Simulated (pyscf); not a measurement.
`[NH2][Nb]([OH])([OH])([OH])[OH]` -> `[O]=[Nb]([OH])([OH])[OH]` + `[NH3]`, an elimination (singlet surface; H–O, N–Nb broken, H–N formed). Structures and frequencies: ωB97X-D3(BJ)/def2-SVP in PySCF. Energies in kcal/mol from the reactant's lowest minimum found.

Small-basis levels: PySCF, no dispersion term, spherical d functions. 

Q: In single points MP2/6-31G*+LANL2DZ puts the saddle at 18.6 kcal/mol and the reaction energy at -18.7 kcal/mol. Should these be trusted to within a few kcal/mol? Compare with ωB97M-D3(BJ)/def2-TZVP.

A: ωB97M-D3(BJ)/def2-TZVP gives ΔE‡ = 20.1 kcal/mol and ΔE = -3.9 kcal/mol. MP2/6-31G*+LANL2DZ lies 1.5 kcal/mol under it in the barrier and 14.7 kcal/mol under it in the reaction energy, so on this step it does not hold to within 3.0 kcal/mol. ωB97M-D3(BJ)/def2-TZVP has limits of its own. On the product side the descent ends in an adduct with a N–Nb contact (not fully relaxed), 16.3 kcal/mol under the separated species and 38.9 kcal/mol under the saddle at ωB97X-D3(BJ)/def2-TZVP. What is counted as broken (N–Nb) persists as a longer contact in the product adduct; parting that adduct is a step of its own. This is the saddle that the search found; another between the same sides may lie lower. In the def2 sets elements past Kr carry core potentials, without spin-orbit coupling.
